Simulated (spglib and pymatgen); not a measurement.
Simulated powder pattern, Co Kα, λ = 1.79026 Å (kinematic, ideal powder, no thermal factors, no anomalous dispersion; the 14 strongest lines at most, above 1 %, up to 2θ = 90°):

| 2θ (°) | I/Imax (%) |
|---|---|
| 15.08 | 85 |
| 26.89 | 14 |
| 30.77 | 28 |
| 30.97 | 18 |
| 34.43 | 100 |
| 40.04 | 11 |
| 43.82 | 45 |
| 44.91 | 10 |
| 54.71 | 27 |
| 56.68 | 13 |
| 57.09 | 17 |
| 66.26 | 13 |
| 72.58 | 9.3 |
| 88.46 | 9.0 |

**Question.** To which candidate does the pattern belong?
(A) SnPS3, R-3, hexagonal axes (No. 148), a = b = 6.7487 Å, c = 20.4663 Å, α = β = 90.00°, γ = 120.00°
(B) Sr2SnS4, Ama2 (No. 40), a = 10.0637 Å, b = 10.4258 Å, c = 7.3050 Å, α = β = γ = 90.00°
(C) SrSnP, P4/nmm, origin choice 1 (No. 129), a = b = 4.3812 Å, c = 8.9822 Å, α = β = γ = 90.00°
(D) Tl2SnS3, C2/m (No. 12), a = 23.6242 Å, b = 3.9153 Å, c = 7.5282 Å, α = γ = 90.00°, β = 93.42°

**Answer.** A, SnPS3, R-3, hexagonal axes (No. 148), a = b = 6.7487 Å, c = 20.4663 Å, α = β = 90.00°, γ = 120.00°

Other candidates: SrSnP, DFT-relaxed, Materials Project mp-8539; Sr2SnS4, DFT-relaxed, Materials Project mp-30294; Tl2SnS3, DFT-relaxed, Materials Project mp-542623.

Structure: Materials Project mp-1079752, relaxed with DFT. By spglib and pymatgen, symprec 0.01 Å.
